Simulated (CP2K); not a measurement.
Worked example: self-consistent single point of Bi (R-3m, 2 atoms in the cell) in CP2K.

Level of theory: LDA (Pade form), GPW, TZVP-MOLOPT-SR-GTH basis, GTH-PADE potentials (GTH_POTENTIALS) run with CP2K.

```xyz
2
Lattice="4.6725 0.0000 0.0000 2.5257 3.9310 0.0000 2.5257 1.3793 3.6811" Properties=species:S:1:pos:R:3 pbc="T T T"
Bi     2.2754     1.2426     0.8614
Bi     7.4485     4.0677     2.8197
```

Reference input (self-consistent single point, DFT LDA (Pade form), GPW, TZVP-MOLOPT-SR-GTH basis, GTH-PADE potentials (GTH_POTENTIALS)): CUTOFF = 400 Ry; REL_CUTOFF = 50 Ry; SMEAR/METHOD = GAUSSIAN; SIGMA = 0.05 eV; KPOINTS/SCHEME = MONKHORST-PACK 6 6 6; GAMMA_CENTERED = T; XC_FUNCTIONAL = PADE; Bi/BASIS_SET = TZVP-MOLOPT-SR-GTH; Bi/POTENTIAL = GTH-PADE-q5; METHOD = GPW; EPS_DEFAULT = 1e-10; NGRIDS = 4. This run's input differs from it in these lines:

```diff
@@ -36,3 +36,3 @@
         METHOD GAUSSIAN
-        SIGMA [eV] 0.05
+        SIGMA [eV] 0.03
       &END SMEAR
@@ -40,4 +40,3 @@
     &KPOINTS
-      SCHEME MONKHORST-PACK 6 6 6
-      GAMMA_CENTERED T
+      SCHEME MONKHORST-PACK 5 5 5
     &END KPOINTS
```

Output, abridged:

```
 SCF WAVEFUNCTION OPTIMIZATION

  Step     Update method      Time    Convergence         Total energy    Change
     1 NoMix/Diag. 0.30E+00      -     0.73069082       -11.2817804318 -1.13E+01
     2 Broy./Diag. 0.30E+00      -     0.02007649       -11.3228235946 -4.10E-02
     3 Broy./Diag. 0.30E+00      -     0.06983873       -11.2523586837  7.05E-02
     4 Broy./Diag. 0.30E+00      -     0.00078965       -11.2410812015  1.13E-02
     5 Broy./Diag. 0.30E+00      -     0.00173804       -11.2350765067  6.00E-03
     6 Broy./Diag. 0.30E+00      -     0.00012348       -11.2345520753  5.24E-04
   [... 2 lines left out ...]
     9 Broy./Diag. 0.30E+00      -     0.00002926       -11.2346008067 -1.10E-05
    10 Broy./Diag. 0.30E+00      -     0.00000168       -11.2346002065  6.00E-07
    11 Broy./Diag. 0.30E+00      -     0.00000188       -11.2345989397  1.27E-06
    12 Broy./Diag. 0.30E+00      -     0.00000016       -11.2345985712  3.68E-07
  *** SCF run converged in    12 steps ***

  Overlap energy of the core charge distribution:               0.00000000030450
  Self energy of the core charge distribution:                -23.31361915486596
  Core Hamiltonian energy:                                      4.52971728281676
  Hartree energy:                                              10.25730606350801
  Exchange-correlation energy:                                 -2.70800276299645
  Smearing free energy correction:                             -0.00000000000000
  Fermi energy:                                                 0.15813934039014

  Total energy:                                               -11.23459857123315
  Total energy (extrapolated to sigma->0):                    -11.23459857123315

                     Mulliken Population Analysis

   [... lines left out ...]

 STRESS| Analytical stress tensor [bar]
 STRESS|                        x                   y                   z
 STRESS|      x       -2.30089559172E+03  -2.67481905727E+03  -1.85419099564E+03
 STRESS|      y       -2.67481905727E+03   1.13469718111E+03  -1.01317480533E+03
 STRESS|      z       -1.85419099564E+03  -1.01317480533E+03   1.89384256954E+03
 STRESS| 1/3 Trace                                             2.42548052975E+02
```

The run converged in 12 iterations. Against the reference run the free energy falls by 11.2 meV/atom, the pressure goes from 0.22 to 0.02 GPa and the largest force goes from 0.011 to 0.057 eV/Å.

The starting cell has typed, rounded lattice constants, without a prior relaxation at this level. Its lattice was rescaled by a random factor within 2.5 % of one. Values carry the incompleteness of an atom-centred basis.
